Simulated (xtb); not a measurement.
C$_{4}$H$_{2}$F$_{3}$O$_{2}$ (SMILES O=[C]C=C(O)C(F)(F)F), doublet, at a GFN2-xTB geometry. Base run: GFN2-xTB run with xtb.

Geometry (Å):
```xyz
11

O      2.6435    -1.4193     0.5302
C      2.0382    -0.4691     0.2540
C      1.4355     0.6676    -0.0697
C      0.0583     0.8942    -0.2159
O     -0.4902     2.0974    -0.5535
C     -0.9501    -0.1833    -0.0177
F     -1.8472     0.1012     0.9447
F     -1.6749    -0.4414    -1.1237
F     -0.3691    -1.3426     0.3335
H      2.1046     1.5024    -0.2334
H      0.1974     2.7621    -0.6747
```
Charge 0, spin multiplicity 2.
All else is at xtb's defaults.
Base energy -31.82723 Eh.

Variants of this job, named by their change:

| change | ΔE vs base (kcal/mol) | dipole (D) | G_solv (kcal/mol) | SCF cycles |
|---|---|---|---|---|
| base | 0.000 | 5.39 | - | 11 |
| etemp = 1000 | -0.015 | 5.39 | - | 11 |
| acc = 0.1 | 0.000 | 5.39 | - | 13 |
| alpb = ch2cl2 | -6.94 | 5.87 | -7.50 | 11 |
| gbsa = toluene | -6.66 | 5.96 | -7.45 | 11 |
| file = coord | 0.000 | 5.39 | - | 11 |
| gbsa = chcl3 | -7.01 | 6.06 | -8.16 | 11 |

ALPB and GBSA are two models with their own fitted parameters for each solvent, which aren't always the measured dielectric constant.
